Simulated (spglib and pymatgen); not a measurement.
PrYNi4: cubic, a = 7.2960 Å, b = 7.2960 Å, c = 7.2960 Å, α = 90.00°, β = 90.00°, γ = 90.00°.

Compute d for (-1 3 2) and (0 3 -2) and their interplanar angle.

d(-1 3 2) = 1.950 Å, d(0 3 -2) = 2.024 Å, angle between normals 68.2°; both lie in the zone [-12 -2 -3].

Compute d for (0 1 -1) and (2 -2 3) and their interplanar angle.

d(0 1 -1) = 5.159 Å, d(2 -2 3) = 1.770 Å, angle between normals 149.0°; both lie in the zone [1 -2 -2].

Compute d for (310) and (1 2 -1) and their interplanar angle.

d(310) = 2.307 Å, d(1 2 -1) = 2.979 Å, angle between normals 49.8°; both lie in the zone [-1 3 5].

The structure is the DFT-relaxed one (GGA, GGA+U or r2SCAN) of Materials Project entry mp-1219745. Analysis: spglib and pymatgen, 0.01 Å.
